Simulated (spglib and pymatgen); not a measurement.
Space group Pnma (No. 62); a = 7.362 Å, b = 4.773 Å, c = 8.333 Å, α = β = γ = 90.00°

```tsv
atom	site	symmetry	x	y	z
Ca	4c	.m.	0.4803	0.2500	0.1925
Pt	4c	.m.	0.2268	0.2500	0.9014
Pb	4c	.m.	0.1712	0.7500	0.0766
```

Task: Generate every atomic position in the conventional cell.

Result: 12 atoms, in fractional coordinates:

```
atom       x       y       z
----  ------  ------  ------
Ca    0.0197  0.7500  0.6925
Ca    0.4803  0.2500  0.1925
Ca    0.5197  0.7500  0.8075
Ca    0.9803  0.2500  0.3075
Pt    0.2268  0.2500  0.9014
Pt    0.2732  0.7500  0.4014
Pt    0.7268  0.2500  0.5986
Pt    0.7732  0.7500  0.0986
Pb    0.1712  0.7500  0.0766
Pb    0.3288  0.2500  0.5766
Pb    0.6712  0.7500  0.4234
Pb    0.8288  0.2500  0.9234
```

Coordinates from mp-1103307 of the Materials Project (computed, not measured). Worked out with spglib and pymatgen to 0.01 Å.
